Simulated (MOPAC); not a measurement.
MOPAC input (PM6):

```
PM6 1SCF CHARGE=-1 GEO-OK AUX(PRECISION=9) THREADS=1
C4H5O2

C     1.93167300 1   -0.23326600 1    0.04954200 1
C     0.62367000 1   -0.46997200 1   -0.30476800 1
O     0.14385400 1   -1.35576800 1   -1.08410700 1
C    -0.40748200 1    0.47185200 1    0.33305900 1
O    -0.16589300 1    1.38616200 1    1.10608100 1
C    -1.84424900 1    0.18758000 1   -0.07585200 1
H     2.72525600 1   -0.85110800 1   -0.35437400 1
H     2.17803900 1    0.56792400 1    0.73121700 1
H    -1.93564500 1    0.24877400 1   -1.16158200 1
H    -2.10172200 1   -0.84158200 1    0.17996400 1
H    -2.51129100 1    0.89568500 1    0.41709200 1
```

Output:

```
 *******************************************************************************
 **                                                                           **
 **                              MOPAC v23.2.5                                **
 **                                                                           **
 *******************************************************************************
 ** MOPAC's Digital Object Identifier: https://doi.org/10.5281/zenodo.6511958 **
 **                                                                           **
 ** Please cite the open-source release paper for use of this MOPAC version:  **
 ** J. E. Moussa and J. J. P. Stewart (2026)                                  **
 ** MOPAC: An open-source semiempirical molecular orbital program             **
 ** J. Open Source Softw., 11(119), 8025, https://doi.org/10.21105/joss.08025 **
 *******************************************************************************

                              PM6 CALCULATION RESULTS

 *******************************************************************************
 *  PM6        - The PM6 Hamiltonian to be used
 *  GEO-OK     - OVERRIDE INTERATOMIC DISTANCE AND OTHER SAFETY CHECKS
 *
 *
 *
 *                 CHARGE ON SYSTEM = -1
 *
 *
 *
 *  1SCF       - DO 1 SCF AND THEN STOP
 *  AUX        - OUTPUT AUXILIARY INFORMATION
 *******************************************************************************
PM6 1SCF CHARGE=-1 GEO-OK AUX(PRECISION=9) THREADS=1
 C4H5O2

   ATOM   CHEMICAL          X               Y               Z
  NUMBER   SYMBOL      (ANGSTROMS)     (ANGSTROMS)     (ANGSTROMS)

     1       C          1.93167300  *  -0.23326600  *   0.04954200  *
     2       C          0.62367000  *  -0.46997200  *  -0.30476800  *
     3       O          0.14385400  *  -1.35576800  *  -1.08410700  *
     4       C         -0.40748200  *   0.47185200  *   0.33305900  *
     5       O         -0.16589300  *   1.38616200  *   1.10608100  *
     6       C         -1.84424900  *   0.18758000  *  -0.07585200  *
     7       H          2.72525600  *  -0.85110800  *  -0.35437400  *
     8       H          2.17803900  *   0.56792400  *   0.73121700  *
     9       H         -1.93564500  *   0.24877400  *  -1.16158200  *
    10       H         -2.10172200  *  -0.84158200  *   0.17996400  *
    11       H         -2.51129100  *   0.89568500  *   0.41709200  *

          CARTESIAN COORDINATES

    NO.       ATOM           X           Y           Z

     1         C          1.9317     -0.2333      0.0495
     2         C          0.6237     -0.4700     -0.3048
     3         O          0.1439     -1.3558     -1.0841
     4         C         -0.4075      0.4719      0.3331
     5         O         -0.1659      1.3862      1.1061
     6         C         -1.8442      0.1876     -0.0759
     7         H          2.7253     -0.8511     -0.3544
     8         H          2.1780      0.5679      0.7312
     9         H         -1.9356      0.2488     -1.1616
    10         H         -2.1017     -0.8416      0.1800
    11         H         -2.5113      0.8957      0.4171

 General Reference for PM6:
 "Optimization of Parameters for Semiempirical Methods V: Modification of NDDO Approximations
 and Application to 70 Elements", J. J. P. Stewart, J. Mol. Mod., 13, 1173-1213 (2007)
 URL: https://link.springer.com/article/10.1007/s00894-007-0233-4

           Empirical Formula: C4 H5 O2  =    11 atoms

      MOLECULAR POINT GROUP   :   Cs

      RHF CALCULATION, NO. OF DOUBLY OCCUPIED LEVELS = 17

 -------------------------------------------------------------------------------
 PM6 1SCF CHARGE=-1 GEO-OK AUX(PRECISION=9) THREADS=1
 C4H5O2

     1SCF WAS SPECIFIED, SO BFGS WAS NOT USED
     SCF FIELD WAS ACHIEVED

                              PM6 CALCULATION
                                                       MOPAC v23.2.5 Linux

          FINAL HEAT OF FORMATION =       -100.07422 KCAL/MOL =    -418.71054 KJ/MOL

          COSMO AREA              =        121.40 SQUARE ANGSTROMS
          COSMO VOLUME            =        108.72 CUBIC ANGSTROMS

          IONIZATION POTENTIAL    =          3.439430 EV
          HOMO LUMO ENERGIES (EV) =         -3.439  4.752
          NO. OF FILLED LEVELS    =         17
          MOLECULAR WEIGHT        =         85.0823         POINT GROUP:  Cs

          MOLECULAR DIMENSIONS (Angstroms)

            Atom       Atom       Distance
            H    11    H     7     5.57386
            O     5    O     3     3.20914
            H    10    H     9     1.73672

          SCF CALCULATIONS        =          1

   ATOM   CHEMICAL          X               Y               Z
  NUMBER   SYMBOL      (ANGSTROMS)     (ANGSTROMS)     (ANGSTROMS)

     1       C          1.93167300  *  -0.23326600  *   0.04954200  *
     2       C          0.62367000  *  -0.46997200  *  -0.30476800  *
     3       O          0.14385400  *  -1.35576800  *  -1.08410700  *
     4       C         -0.40748200  *   0.47185200  *   0.33305900  *
     5       O         -0.16589300  *   1.38616200  *   1.10608100  *
     6       C         -1.84424900  *   0.18758000  *  -0.07585200  *
     7       H          2.72525600  *  -0.85110800  *  -0.35437400  *
     8       H          2.17803900  *   0.56792400  *   0.73121700  *
     9       H         -1.93564500  *   0.24877400  *  -1.16158200  *
    10       H         -2.10172200  *  -0.84158200  *   0.17996400  *
    11       H         -2.51129100  *   0.89568500  *   0.41709200  *

                             CARTESIAN COORDINATES

   1    C        1.931673000    -0.233266000     0.049542000
   2    C        0.623670000    -0.469972000    -0.304768000
   3    O        0.143854000    -1.355768000    -1.084107000
   4    C       -0.407482000     0.471852000     0.333059000
   5    O       -0.165893000     1.386162000     1.106081000
   6    C       -1.844249000     0.187580000    -0.075852000
   7    H        2.725256000    -0.851108000    -0.354374000
   8    H        2.178039000     0.567924000     0.731217000
   9    H       -1.935645000     0.248774000    -1.161582000
  10    H       -2.101722000    -0.841582000     0.179964000
  11    H       -2.511291000     0.895685000     0.417092000

           Empirical Formula: C4 H5 O2  =    11 atoms

      MOLECULAR POINT GROUP   :   Cs

                  EIGENVALUES
 -26.85217 -24.27801 -21.90278 -20.25562 -16.55951 -13.18922 -11.59979 -11.26023
 -10.73355  -9.59953  -9.04577  -8.87941  -8.07255  -7.89476  -6.37064  -4.34437
  -3.43943   4.75197   7.11825   7.62180   8.36400   9.05574   9.45861   9.68232
  10.17459  10.53107  10.82674  11.69434  12.08264

              NET ATOMIC CHARGES AND DIPOLE CONTRIBUTIONS

  ATOM NO.   TYPE          CHARGE      No. of ELECS.   s-Pop       p-Pop
    1          C          -0.750275        4.7503     1.11247     3.63780
    2          C           0.413072        3.5869     1.07790     2.50902
    3          O          -0.770697        6.7707     1.87293     4.89777
    4          C           0.470904        3.5291     1.17688     2.35221
    5          O          -0.573155        6.5732     1.85295     4.72021
    6          C          -0.624781        4.6248     1.10267     3.52211
    7          H           0.155334        0.8447     0.84467
    8          H           0.158873        0.8411     0.84113
    9          H           0.184638        0.8154     0.81536
   10          H           0.184638        0.8154     0.81536
   11          H           0.151449        0.8486     0.84855
 DIPOLE           X         Y         Z       TOTAL
 POINT-CHG.    -2.806     1.538     0.903     3.325
 HYBRID        -0.485     0.176     0.083     0.523
 SUM           -3.292     1.714     0.986     3.840

          ATOMIC ORBITAL ELECTRON POPULATIONS

     Atom    s        px        py        pz
    1  C   1.11247   1.07517   1.25453   1.30810
    2  C   1.07790   0.87996   0.81290   0.81617
    3  O   1.87293   1.80741   1.53011   1.56025
    4  C   1.17688   0.89874   0.76326   0.69022
    5  O   1.85295   1.87603   1.41844   1.42574
    6  C   1.10267   1.14778   1.18264   1.19169
    7  H   0.84467
    8  H   0.84113
    9  H   0.81536
   10  H   0.81536
   11  H   0.84855

 **********************
 *                    *
 * JOB ENDED NORMALLY *
 *                    *
 **********************

 == MOPAC DONE ==
```

The dipole moment of an ion depends on the origin.

The geometry given is a B3LYP-D3(BJ)/def2-TZVP minimum.
